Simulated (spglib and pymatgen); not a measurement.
Space group Cmcm (No. 63); a = 5.0891 Å, b = 12.1495 Å, c = 4.3290 Å, α = β = γ = 90.00°

```csv
atom,site,symmetry,x,y,z
Ba,4c,m2m,0.0000,0.1376,0.7500
Ge,4c,m2m,0.0000,0.5633,0.2500
```

Describe the stacking of atomic layers parallel to (001) and the surface mesh of an ideal cut.

Surface mesh 5.089 Å × 6.586 Å, angle 112.7°, area 30.91 Å². The stacking repeats (up to a lateral shift) every 4.329 Å. Layers (atoms within 0.1 Å grouped), per mesh:

```csv
layer,height (Å),atoms,gap to next (Å)
1,0.00,Ba Ge,2.16
2,2.16,Ba Ge,2.16
```

Structure: Materials Project mp-1730, relaxed with DFT. By spglib and pymatgen, symprec 0.01 Å.
